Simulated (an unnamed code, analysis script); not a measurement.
## Mo2N: energy and field at fixed moment, checked by hand

For Mo2N, rebuild E(M) from the holding fields alone, and find where a free run should settle.

Method: PBEsol with U = 2 eV on Mo d (ortho-atomic projectors), PAW set soft_1 (files made for PBE), in the unnamed code.

**1. Set-up**

The structure is trigonal, space group R-3m (No. 166). The conventional cell has a = 2.882 Å, b = 2.882 Å, c = 15.006 Å, α = 90.00°, β = 90.00°, γ = 120.00°. Mo has 3 N at 2.15 Å nearest. N has 6 Mo at 2.15 Å nearest. Farther neighbours and most contacts between anions are not listed.

The cell comes from the Materials Project, a database of computed structures, and the real compound, where it exists, may take another one.

The cell of this run holds 3 atoms, 2 of them with a starting moment; values «a cell» refer to the cell of the run in question.

**2. One of the runs**

The input, input.yaml:

```yaml
crystal:
  lattice:
    - [1.4407811828, 0.8318354038, 5.0020960731]
    - [-1.4407811828, 0.8318354038, 5.0020960731]
    - [0.0, -1.6636708075, 5.0020960731]
  atoms:
    - { symbol: Mo, position: [0.24289148, 0.24289148, 0.24289148], spin: 0.1285 }
    - { symbol: Mo, position: [0.75710852, 0.75710852, 0.75710852], spin: 0.1285 }
    - { symbol: "N", position: [0.0, 0.0, 0.0] }
magnetization:
  spin_polarized: true
  initial_magnetization: 0.257
  spin_locking: { lock_magnetization: hard }
kpoints:
  mp_grid: { grid: [16, 16, 16] }
hamiltonian:
  xc: pbesol
  hubbard:
    projectors: ortho-atomic
    sites: [{ species: Mo, l: d, u_eff: 2.0 }]
  pseudopotentials: { kind: paw, paw: { folder: soft_1 }, xc_functional: pbe }
scf:
  occupations: { method: fermi_dirac, width: 0.05 }
  max_iter: 120
  convergence: { dr2_threshold: 1.0e-08 }
basis:
  ecutwfc: 420.0
```

On the command line:

```
dft run input.yaml --threads 1 --pin off --max-ram 2560MiB --backend cpu --events-out ev --progress --plain --runs-dir out
```

Numbers of over 12 decimals in the logs are rounded to 6 here.

What it wrote:

```text
[...]
E_vhub       = -0.378647  (the Hubbard potential's part of the band-sum identity)
  E_paw        = -6431.133854  (= ΣΔE_a)
  E_vpaw       = -340.880638  (= ΣTr[D̂ρ^β])
  E_aug_tail   = 0.000899  (compensation charges beyond the density's cutoff)
  E_ewald      = -3557.448498
  E_core_change = 0.446699  (= ΣΔE_core)
  E_smearing   = -0.013724  (= −TS)
  E_closure    = 0.000000  (closes the sum)
  Σ components = -10169.653230   (vs F -10169.653230, Δ=0.00e0)
Occupation matrices written to <dir>
[key lines of the parts left out:]
SCF converged after 10 iterations
Magnetization: 0.2570 μB (16.6285 up, 16.3715 down)
Free energy (F): -10169.653230 eV
Fermi energy:    20.534586 (↑ 20.611687, ↓ 20.457485) eV
```

Run time: 11 min. Hardware: 1 thread of Arm Neoverse V2, shared host; peak memory 1.6 GiB.

**3. The table**

The runs differ in the fixed total moment M alone. Energies count from a run without spin. The field is B = (E_F↑ − E_F↓)/2μB.

| M (μB a cell) | E (meV a cell) | B (T) |
| --- | --- | --- |
| 0.257 | 9.97 | 1332 |
| 0.514 | 40.09 | 2736 |
| 0.771 | 90.39 | 3984 |
| 1.029 | 158.78 | 5181 |
| 1.286 | 245.36 | 6502 |
| 1.543 | ? | 7981 |
| 1.8 | 482.47 | 9452 |

Wanted: E at M = 1.543 μB.

**4. The relation**

Moving δN electrons from the down to the up channel costs (E_F↑ − E_F↓) δN and raises M by 2 μB δN, so dE/dM = (E_F↑ − E_F↓)/2μB = B, and one tesla is 0.05788 meV per μB. Between neighbours the trapezoid rule gives ΔE ≈ ½ (B₁ + B₂) ΔM × 0.05788:

| from M | to M | ΔE by the rule (meV) | ΔE of the runs (meV) |
| --- | --- | --- | --- |
| 0.257 | 0.514 | 30.26 | 30.12 |
| 0.514 | 0.771 | 49.99 | 50.30 |
| 0.771 | 1.029 | 68.43 | 68.39 |
| 1.029 | 1.286 | 86.89 | 86.59 |
| 1.286 | 1.543 | 107.72 | ? |
| 1.543 | 1.8 | 129.67 | ? |

So E(1.543) ≈ 245.36 + ½ × (6502 + 7981) × 0.257 × 0.05788 = 353.1 meV.

**5. What came out**

```json
{
 "predicted energy": "353 meV",
 "computed energy": "353 meV"
}
```

What this shows: The rule predicts 353.1 meV, and the run gave 353.2 meV; the trapezoid rule takes B as linear between the points. The field is positive throughout, so E rises with M over the whole range and no moment in it is held without a field. Only parallel starts were used; spin–orbit coupling and spin fluctuations are left out. Energies are free energies at a smearing of 0.05 eV, and with partly filled levels differences shift, at times strongly, as the smearing goes to zero.

[Logs and program files are shortened in this print: banners, set-up blocks, solver, clock and traceback lines can be left out without a mark of their own.]

[Logs are printed without paths, hosts, clocks, repeated set-up lines and the standing remarks that a program may print on its own settings, such as how far it seeks lower states.]

[Hosts, paths, dates, database ids (printed as entryN), source tags and the programs' standing remarks are cut or masked in the printed files.]
